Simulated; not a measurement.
# Several settings converged on HfO₂ (I4mm, 3 atoms in the cell)

```yaml
crystal:
  lattice:
    - [0.00000, 2.53238, 2.53238]
    - [2.53238, 0.00000, 2.53238]
    - [2.53238, 2.53238, 0.00000]
  atoms:
    - { symbol: Hf, position: [0.00987, 0.00987, 0.99013] }
    - { symbol: O, position: [0.25000, 0.25000, 0.25000] }
    - { symbol: O, position: [0.75000, 0.75000, 0.75000] }
```

Base method: PBE (plane waves, PAW).

Base settings: basis.ecutwfc = 30.9 Ry; kpoints.mp_grid.grid = 8 8 8; hamiltonian.xc = pbe; hamiltonian.pseudopotentials = {kind: paw} (the program's default PAW files); scf.occupations.method = fermi_dirac; scf.occupations.width = 0.0015 Ry.

The count of work is k-points × plane waves × bands × iterations; it is no time. 

**The cutoff for other potential files**

Level: DFT, PBE, plane waves, harder PAW files (source: dft).

In this ladder: hamiltonian.pseudopotentials = {kind: paw, source: dft}.

The second cell is the first with its lattice scaled by 0.98.

The mesh stays at the base's, so the ladder's end is converged at best in this setting alone.

The first pressure column holds the program's estimate of the finite-basis (Pulay) stress, which hides part of the cutoff error; the other is without it.

| basis.ecutwfc | free energy less the last step's (meV/atom) | energy of the compressed cell less the first (meV/atom) | pressure (GPa) | pressure without the Pulay estimate (GPa) | largest difference of a force vector from the last step's (eV/Å) | count of work / last |
|---|---|---|---|---|---|---|
| 30.9 Ry | 1278.28 | 72.62 | 8.71 | -65.46 | 0.008 | 0.10 |
| 37.5 Ry | 358.57 | 52.14 | 5.20 | -21.20 | 0.002 | 0.15 |
| 47.8 Ry | 37.18 | 56.25 | 5.39 | 1.03 | 0.002 | 0.21 |
| 58.1 Ry | 2.40 | 55.73 | 5.29 | 4.93 | 0.000 | 0.27 |
| 68.4 Ry | 0.65 | 55.75 | 5.30 | 5.28 | 0.000 | 0.35 |
| 82 Ry | 0.40 | 55.75 | 5.29 | 5.28 | 0.000 | 0.46 |
| 102.5 Ry | 0.22 | 55.74 | 5.29 | 5.28 | 0.000 | 0.64 |
| 136.7 Ry | 0.00 | 55.74 | 5.29 | 5.29 | 0.000 | 1.0 |

Coarsest basis.ecutwfc that holds the pressure within 0.5 GPa of the last step, with all finer ones: 37.5 Ry, at 0.15 of the last step's count of work; the step before is off by 3.4 GPa.

Coarsest basis.ecutwfc that holds the energy of the compressed cell less the first within 2 meV/atom of the last step, with all finer ones: 47.8 Ry, at 0.21 of the last step's count of work; the step before is off by 3.6 meV/atom.

Coarsest basis.ecutwfc that holds the forces within 0.005 eV/Å of the last step, with all finer ones: 37.5 Ry, at 0.15 of the last step's count of work; the step before is off by 0.008 eV/Å.

The energy difference between the two cells stays within 1 meV/atom of the last step's from 47.8 Ry on, the total only from 68.4 Ry on: much of the error is common to both cells and cancels.

At the lowest cutoff the pressure without the Pulay estimate lies 70.8 GPa under the last step's, the usual sign of Pulay stress in an incomplete plane-wave basis.

**The density cutoff**

The second cell is the first with its lattice scaled by 0.98.

The mesh stays at the base's, so the ladder's end is converged at best in this setting alone.

| basis.ecutrho_ratio | free energy less the last step's (meV/atom) | energy of the compressed cell less the first (meV/atom) | pressure (GPa) |
|---|---|---|---|
| 2 | -4.32 | 56.03 | 5.98 |
| 3 | 0.12 | 55.44 | 5.22 |
| 4 | 0.01 | 55.44 | 5.23 |
| 5 | 0.01 | 55.44 | 5.23 |
| 6 | 0.00 | 55.44 | 5.23 |
| 8 | 0.00 | 55.44 | 5.23 |
| 10 | 0.00 | 55.44 | 5.23 |
| 12 | 0.00 | 55.44 | 5.23 |
| 16 | 0.00 | 55.44 | 5.23 |

Coarsest basis.ecutrho_ratio that holds the free energy within 2 meV/atom of the last step, with all finer ones: 3; the step before is off by 4.3 meV/atom.

Coarsest basis.ecutrho_ratio that holds the pressure within 0.2 GPa of the last step, with all finer ones: 3; the step before is off by 0.75 GPa.

Coarsest basis.ecutrho_ratio that holds the energy of the compressed cell less the first within 0.5 meV/atom of the last step, with all finer ones: 3; the step before is off by 0.59 meV/atom.

The energy difference between the two cells stays within 1 meV/atom of the last step's from 2 on, the total only from 3 on: much of the error is common to both cells and cancels.

On the base run: the starting cell has typed, rounded lattice constants, without a prior relaxation at this level. Its lattice was rescaled by up to half a per cent. One atom was moved a little off its site on purpose. In the base run, with a pressure of about 5 GPa the cell is away from its equilibrium volume at this level.

Keys are those of the program.
